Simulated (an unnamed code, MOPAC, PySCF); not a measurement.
Isomers of C3H4O. Gas-phase values, no solvent. One relaxed conformer stands for each flexible species; it need not be the lowest. Strings in code marks are SMILES.

Quantity: vertical ionisation energy (energy after one electron is removed minus that of the parent at the parent's geometry), in eV. The restricted reference of `C=CC=O` is unstable towards unrestricted orbitals.

Level 1: frozen-core MP2/cc-pVTZ // PBE-D3(BJ)/def2-TZVP (unnamed code)
Level 2: PBE/6-31G* // PBE-D3(BJ)/def2-TZVP (PySCF)
Level 3: minus the HOMO energy of AM1 // PBE-D3(BJ)/def2-TZVP (MOPAC)
Level 4: minus the HOMO energy of SVWN5/6-31G* // PBE-D3(BJ)/def2-TZVP (PySCF)

```tsv
species	level 1	level 2	level 3	level 4
`CC#CO`	9.58	8.74	9.79	[?]
`C=CC=O` (C–C–C–O torsion 180°)	10.57	[?]	10.67	5.67
`C=C1CO1`	9.49	9.08	9.95	5.52
`C#CCO`	10.95	9.54	[?]	6.07
`OC1=CC1` (H–O–C–C torsion 180°)	9.24	8.57	9.36	5.10
`O=C1CC1`	10.04	[?]	10.26	5.27
`C#COC`	[?]	[?]	9.94	[?]
`CC=C=O`	9.23	8.71	9.17	[?]
```

Question: Complete the blanks.

Answer: 
- `CC#CO`, level 4: 5.10
- `C=CC=O` (C–C–C–O torsion 180°), level 2: 9.58
- `C#CCO`, level 3: 10.81
- `O=C1CC1`, level 2: 9.06
- `C#COC`, level 1: 9.82
- `C#COC`, level 2: 9.06
- `C#COC`, level 4: 5.41
- `CC=C=O`, level 4: 5.16
